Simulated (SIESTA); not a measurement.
# Variants of one calculation on Cu2SiSe3 (Cc, 12 atoms in the cell)

```yaml
crystal:
  lattice:
    - [3.33549, -5.86184, 0.00000]
    - [3.33549, 5.86184, 0.00000]
    - [-2.11772, 0.00000, 6.34133]
  atoms:
    - { symbol: Si, position: [0.11424, 0.94452, 0.52432] }
    - { symbol: Si, position: [0.94452, 0.11424, 0.02432] }
    - { symbol: Cu, position: [0.76681, 0.25721, 0.50262] }
    - { symbol: Cu, position: [0.25721, 0.76681, 0.00262] }
    - { symbol: Cu, position: [0.41592, 0.58992, 0.50016] }
    - { symbol: Cu, position: [0.58992, 0.41592, 0.00016] }
    - { symbol: Se, position: [0.30131, 0.47079, 0.12257] }
    - { symbol: Se, position: [0.47079, 0.30131, 0.62257] }
    - { symbol: Se, position: [0.13286, 0.64900, 0.62687] }
    - { symbol: Se, position: [0.64900, 0.13286, 0.12687] }
    - { symbol: Se, position: [0.96935, 0.81227, 0.14495] }
    - { symbol: Se, position: [0.81227, 0.96935, 0.64495] }
```

Base run A: GGA PBEsol, numerical atomic orbitals DZP, PseudoDojo PBEsol standard norm-conserving potentials (rewritten from UPF to PSML) run with SIESTA, self-consistent single point.

Its settings: XC.functional = GGA; XC.authors = PBEsol; potentials = PseudoDojo PBEsol standard; PAO.BasisSize = DZP; PAO.EnergyShift = 0.01 Ry; MeshCutoff = 400 Ry; kgrid.MonkhorstPack = 2 2 2 shifted by 0.5 0.5 0.5; OccupationFunction = MP; OccupationMPOrder = 0; ElectronicTemperature = 0.02 eV; MaxSCFIterations = 150; SCF.Mixer.Method = Pulay; SCF.Mixer.Weight = 0.1; SCF.Mixer.History = 8; SCF.DM.Tolerance = 1.0E-04.

The starting cell comes from a database of computed structures (which also holds hypothetical and non-ambient phases and stackings), without a prior relaxation at this level. Values carry the incompleteness of an atom-centred basis. Another mesh or the band path of this cell gives a smaller gap, so this value is not converged in the mesh.

ΔF is the free energy per atom less that of run A. A dash stands where there is no value to compare (another energy zero or no entropy term, no result, no spin, no clean gap, or a mesh too coarse for one). 

Runs B sample the zone with one or two k-points, far too few for so small a cell.

| run | change | ΔF (meV/atom) | pressure (GPa) | largest force (eV/Å) | gap on the mesh (eV) | k-points |
|---|---|---|---|---|---|---|
| A | base | 0.00 | 0.44 | 0.363 | 1.474 | 4 |
| B | kgrid.MonkhorstPack: 2 2 2 shifted by 0.5 0.5 0.5 → 1 1 1 | 245.8 | 1.25 | 0.780 | – | 1 |
| C | MeshCutoff: 400 Ry → 360 Ry | 0.62 | 0.42 | 0.363 | 1.474 | 4 |
| D | parallel starting moments (0 0 0.25 0.25 0.25 0.25 0 0 0 0 0 0 μB); Spin: default → polarized; DM.InitSpin: default → [1 +0.00, 2 +0.00, 3 +0.25, 4 +0.25, 5 +0.25, 6 +0.25, 7 +0.00, 8 +0.00, 9 +0.00, 10 +0.00, 11 +0.00, 12 +0.00] | 0.00 | 0.44 | 0.363 | 1.474 | 4 |
| E | MeshCutoff: 400 Ry → 250 Ry | -8.9 | 0.55 | 0.362 | 1.474 | 4 |
| F | MaxSCFIterations: 150 → 300; SCF.Mixer.Weight: 0.1 → 0.02 | 0.00 | 0.44 | 0.363 | 1.474 | 4 |
| G | MaxSCFIterations: 150 → 300; SCF.Mixer.Method: Pulay → Broyden; SCF.Mix: default → Hamiltonian | 0.00 | 0.44 | 0.363 | 1.474 | 4 |
| H | MaxSCFIterations: 150 → 300; SCF.Mixer.History: 8 → 15 | 0.00 | 0.44 | 0.362 | 1.474 | 4 |

Run D against A: The free energy hardly moves (within 1 meV/atom), the pressure stays at 0.44 GPa, the largest force stays at 0.363 eV/Å and the gap on the mesh stays at 1.474 eV.

Run B against A: The free energy rises by 246 meV/atom, the pressure goes from 0.44 to 1.25 GPa and the largest force goes from 0.363 to 0.780 eV/Å.
